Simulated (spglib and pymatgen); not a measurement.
Simulated powder pattern, Cu Kα1, λ = 1.54056 Å (kinematic, ideal powder, no thermal factors, no anomalous dispersion; the 14 strongest lines at most, above 1 %, up to 2θ = 90°):

| 2θ (°) | I/Imax (%) |
|---|---|
| 8.58 | 17 |
| 25.94 | 15 |
| 26.09 | 22 |
| 28.43 | 100 |
| 29.75 | 77 |
| 33.03 | 31 |
| 34.83 | 34 |
| 34.95 | 18 |
| 39.20 | 42 |
| 45.74 | 76 |
| 54.49 | 23 |
| 54.74 | 16 |
| 55.52 | 14 |
| 58.75 | 42 |

**Question.** Pick the candidate that matches the pattern.
(A) NdZnPO, R-3m, hexagonal axes (No. 166), a = b = 4.0023 Å, c = 31.2229 Å, α = β = 90.00°, γ = 120.00°
(B) DyZnPO, R-3m, hexagonal axes (No. 166), a = b = 3.8999 Å, c = 30.3827 Å, α = β = 90.00°, γ = 120.00°
(C) YZnPO, R-3m, hexagonal axes (No. 166), a = b = 3.9076 Å, c = 30.4913 Å, α = β = 90.00°, γ = 120.00°
(D) SmZnPO, R-3m, hexagonal axes (No. 166), a = b = 3.9641 Å, c = 30.8849 Å, α = β = 90.00°, γ = 120.00°

**Answer.** D, SmZnPO, R-3m, hexagonal axes (No. 166), a = b = 3.9641 Å, c = 30.8849 Å, α = β = 90.00°, γ = 120.00°

Other candidates: DyZnPO, DFT-relaxed, Materials Project mp-549728; NdZnPO, DFT-relaxed, Materials Project mp-9518; YZnPO, DFT-relaxed, Materials Project mp-12509.

Coordinates from mp-550820 of the Materials Project (computed, not measured). (spglib and pymatgen; tolerance 0.01 Å.)
